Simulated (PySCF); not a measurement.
Gas-phase reaction: 2 SnCl4 + H2 ⇌ 2 SnHCl + 6 Cl

Method: PySCF energies (xtb for GFN2) plus ideal-gas RRHO corrections (1 bar). † marks an energy on the PBE0/def2-TZVP geometry and frequencies; other levels use their own. MP2 freezes the core. Open shells (unrestricted): Cl (multiplicity 2, electronic degeneracy 6); the rest are closed-shell singlets. GFN2 has no spin-polarisation term. Spin-orbit splitting is ignored; it lowers the true energy and changes the entropy of Cl. B3LYP is the form with VWN-RPA correlation. Sn: scalar-relativistic def2 core potential, no spin-orbit coupling. SnHCl: computed as isolated molecules; such fragments, hydroxides, amides, oligomers or adducts are transient or little studied in the gas. MP2 isn't extrapolated to the basis-set limit; its ΔH°(298 K) is 1701.8 kJ in def2-SVP and 1815.8 kJ in def2-TZVPP. The harmonic model lacks anharmonicity and excited electronic states, which grow with temperature; levels with a mode under 35 cm⁻¹ are left out. Soft modes under 120 cm⁻¹ make the harmonic entropy rough for SnCl4.

| level | ΔE electronic, kJ | ΔH°(298 K), kJ | ΔS°(298 K), J/K | ΔG°(600 K), kJ |
|---|---|---|---|---|
| B3LYP/def2-TZVP† | 1636 | 1622 | 691 | 1209 |
| GFN2-xTB | 1415 | 1400 | 664 | 1003 |
| M06-2X/def2-TZVP† | 1840 | 1826 | 691 | 1413 |
| MP2/def2-SVP† | 1716 | 1702 | 691 | 1289 |
| PBE/def2-SVP | 1760 | 1746 | 684 | 1337 |
| PBE/def2-TZVP† | 1772 | 1758 | 691 | 1345 |
| r2SCAN/def2-TZVP† | 1805 | 1791 | 691 | 1378 |
| LDA/def2-TZVP† | 2051 | 2037 | 691 | 1624 |
| ωB97M-V/def2-TZVP† | 1795 | 1780 | 691 | 1368 |
ΔH° is lowest at GFN2-xTB and highest at LDA/def2-TZVP†. No reference value is set beside these.
